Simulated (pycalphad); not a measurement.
All values are pycalphad results on the COST 507 light-alloy database (1999) (1 atm), not direct measurements. These are 1990s assessments: newer ones move some temperatures and phases. Amounts are mole fractions of atoms.

### Question
Give the equilibrium state of Al-92.28Ta (wt.%) at 2050 K.

### Answer
```
T = 2050.00 K, P = 101325 Pa, N = 1 mol of atoms
G = -154876 J/mol, H = 32709 J/mol, S = 91.50 J/(mol K)  (SER reference)
chemical potentials (J/mol): Al -158760, Ta -152695
phase             fraction      x(Al)      x(Ta)
SIGMA               0.7239     0.3189     0.6811
LIQUID              0.2761     0.4659     0.5341
```

Database names, with the compositions (at.%) that they take in these runs: SIGMA: Ta 64-72 Al 28-36.
